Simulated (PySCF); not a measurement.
PySCF input file for Mo(NH)(F)2(Cl)2 (Cl2F2HMoN), SMILES [F][Mo](=[NH])([Cl])([F])[Cl], multiplicity 1, PBE-D3(BJ)/def2-SVP. Geometry: PBE-D3(BJ)/def2-SVP. The multiplicity is an assumed one; no other spin state was optimised. The structure was generated by enumeration; whether it is a known compound was not checked. The def2 effective core potentials stand for the cores of Mo; spin–orbit coupling is left out.

```python
import numpy as np
from pyscf import gto, scf, dft, df
from pyscf.hessian import thermo

mol = gto.M(
    atom='''
    Mo   -0.00000000    0.00000000    0.12555824
    N    -0.00000002   -0.00000001    1.82162462
    H    -0.00000002   -0.00000001    2.84776100
    F     1.81916940   -0.00000000   -0.29975026
    F    -1.81916939   -0.00000001   -0.29975029
    Cl    0.00000000    2.24097757   -0.45520807
    Cl    0.00000001   -2.24097757   -0.45520808
    ''',
    basis='def2-SVP',
    ecp={'Mo': 'def2-svp'},
    charge=0,
    spin=0,
    max_memory=1600,
    verbose=3,
)
mf = dft.RKS(mol, xc='pbe').density_fit(auxbasis='def2-universal-jkfit')
mf.disp = 'd3bj'
mf.grids.level = 3
mf.conv_tol = 1e-11
mf.max_cycle = 100
mf.kernel()

# [left out here: the lines that compute and print the analytic Hessian (its translational invariance restored by hand, since the grid's response is missing), thermochemistry and intensities]
```

Program output:

```
converged SCF energy = -1242.77615302877

WARN: DFTD3 does not support analytical Hessian, using finite difference


WARN: Mole.unit (angstrom) is changed to Bohr

Mode                                 0                   1                   2
Irrep
Freq [cm^-1]                       75.4062            159.0221            209.1062
Reduced mass [au]                  27.6354             30.0467              7.6171
Force const [Dyne/A]                0.0926              0.4477              0.1962
Char temp [K]                     108.4928            228.7974            300.8573
Normal mode                   x     y     z       x     y     z       x     y     z
       0  Mo                -0.00 -0.00 -0.02   -0.05 -0.00 -0.00   -0.00 -0.01  0.00
       1   N                 0.00  0.00 -0.02   -0.01 -0.00 -0.00   -0.00 -0.16  0.00
       2   H                 0.00  0.00 -0.02    0.06 -0.00 -0.00   -0.00 -0.28  0.00
       3   F                -0.02 -0.00 -0.09   -0.05  0.00 -0.05   -0.00  0.11 -0.00
       4   F                 0.02 -0.00 -0.09   -0.05 -0.00  0.05    0.00  0.11 -0.00
       5  Cl                 0.00  0.03  0.09    0.09  0.00 -0.00   -0.00 -0.01 -0.04
       6  Cl                 0.00 -0.03  0.09    0.09 -0.00 -0.00    0.00 -0.01  0.04
Mode                                 3                   4                   5
Irrep
Freq [cm^-1]                      223.6419            235.7801            264.9803
Reduced mass [au]                  23.7381              5.1598             21.6166
Force const [Dyne/A]                0.6995              0.1690              0.8943
Char temp [K]                     321.7708            339.2351            381.2476
Normal mode                   x     y     z       x     y     z       x     y     z
       0  Mo                 0.00 -0.00 -0.06   -0.00 -0.04  0.00    0.00  0.00 -0.00
       1   N                -0.00  0.00 -0.06   -0.00  0.13  0.00   -0.00 -0.00 -0.00
       2   H                -0.00  0.00 -0.06   -0.00  0.39  0.00   -0.00 -0.00 -0.00
       3   F                 0.04  0.00  0.11   -0.00  0.10 -0.00    0.00 -0.14 -0.00
       4   F                -0.04  0.00  0.11    0.00  0.10 -0.00    0.00  0.14  0.00
       5  Cl                -0.00  0.03  0.03   -0.00 -0.03  0.03   -0.06 -0.00  0.00
       6  Cl                -0.00 -0.03  0.03    0.00 -0.03 -0.03    0.06 -0.00 -0.00
Mode                                 6                   7                   8
Irrep
Freq [cm^-1]                      270.3310            338.2814            394.3456
Reduced mass [au]                   2.8575             34.8977             25.2148
Force const [Dyne/A]                0.1230              2.3529              2.3102
Char temp [K]                     388.9462            486.7116            567.3755
Normal mode                   x     y     z       x     y     z       x     y     z
       0  Mo                -0.03 -0.00 -0.00    0.00 -0.00  0.02    0.00 -0.06  0.00
       1   N                 0.16  0.00 -0.00    0.00 -0.00  0.02    0.00  0.00 -0.00
       2   H                 0.56  0.00 -0.00   -0.00 -0.00  0.02   -0.00  0.14 -0.00
       3   F                -0.01 -0.00  0.08   -0.02 -0.00  0.00   -0.00 -0.01 -0.00
       4   F                -0.01  0.00 -0.08    0.02 -0.00  0.00    0.00 -0.01 -0.00
       5  Cl                 0.00  0.00  0.00   -0.00  0.11 -0.03   -0.00  0.09 -0.02
       6  Cl                 0.00 -0.00  0.00   -0.00 -0.11 -0.03    0.00  0.09  0.02
Mode                                 9                  10                  11
Irrep
Freq [cm^-1]                      440.4314            534.6279            630.3286
Reduced mass [au]                   1.5242              1.3609             19.3705
Force const [Dyne/A]                0.1742              0.2292              4.5345
Char temp [K]                     633.6827            769.2105            906.9025
Normal mode                   x     y     z       x     y     z       x     y     z
       0  Mo                 0.01 -0.00  0.00   -0.00  0.02  0.00    0.00 -0.00 -0.02
       1   N                -0.15 -0.00  0.00    0.00 -0.13 -0.00   -0.00  0.00 -0.02
       2   H                 0.79  0.00 -0.00   -0.00  0.85 -0.00    0.00 -0.00 -0.02
       3   F                 0.02  0.00 -0.02   -0.00 -0.01 -0.00   -0.15 -0.00  0.04
       4   F                 0.02 -0.00  0.02    0.00 -0.01 -0.00    0.15  0.00  0.04
       5  Cl                -0.01  0.00 -0.00   -0.00 -0.00 -0.00    0.00 -0.01  0.00
       6  Cl                -0.01 -0.00 -0.00    0.00 -0.00  0.00    0.00  0.01  0.00
Mode                                12                  13                  14
Irrep
Freq [cm^-1]                      687.1000           1050.8497           3539.5811
Reduced mass [au]                  23.5775              8.0469              1.0859
Force const [Dyne/A]                6.5583              5.2355              8.0160
Char temp [K]                     988.5839           1511.9388           5092.6691
Normal mode                   x     y     z       x     y     z       x     y     z
       0  Mo                -0.05 -0.00 -0.00    0.00 -0.00 -0.04   -0.00  0.00 -0.00
       1   N                 0.01  0.00 -0.00   -0.00 -0.00  0.24    0.00  0.00  0.07
       2   H                -0.04 -0.00 -0.00   -0.00  0.00  0.26   -0.00 -0.00 -0.96
       3   F                 0.13  0.00 -0.03    0.00  0.00  0.00    0.00 -0.00 -0.00
       4   F                 0.13 -0.00  0.03   -0.00  0.00  0.00   -0.00 -0.00 -0.00
       5  Cl                -0.00 -0.00  0.00   -0.00  0.00  0.00    0.00  0.00 -0.00
       6  Cl                -0.00  0.00  0.00   -0.00 -0.00  0.00    0.00 -0.00 -0.00
temperature 298.1500 [K]
pressure 101325.00 [Pa]
Rotational constants [GHz] 2.52726 1.17453 1.04893
Symmetry number 2
Zero-point energy (ZPE) 0.02063 [Eh]   54153.830 [J/mol]
                           tot       elec      trans        rot        vib
Entropy [J/mol/K]       375.409      0.000    176.006    115.677     83.726
Cv [J/mol/K]            110.819      0.000     12.472     12.472     85.875
Cp [J/mol/K]            119.133      0.000     20.786     12.472     85.875
Internal energy [J/mol]                      3718.434   3718.434  68242.913
Internal energy [Eh]   -1242.74733  -1242.77615
Enthalpy [J/mol]                             6197.391   3718.434  68242.913
Enthalpy [Eh]          -1242.74638
Gibbs free energy [J/mol]                  -46278.689 -30770.772  43280.072
Gibbs free energy [Eh] -1242.78902
mode   freq/cm-1   IR/(km/mol)
   1       75.41         0.003
   2      159.02         0.796
   3      209.11        33.012
   4      223.64         3.500
   5      235.78         0.423
   6      264.98         0.000
   7      270.33        14.940
   8      338.28         4.171
   9      394.35       101.602
  10      440.43       102.371
  11      534.63       164.622
  12      630.33         8.998
  13      687.10       187.308
  14     1050.85        62.253
  15     3539.58       344.053
max |gradient| / (hartree/bohr): 0.0001733217073519441
APT charges: [ 2.3303 -0.7148  0.407  -0.5578 -0.5578 -0.4533 -0.4533]
```

The run converged.
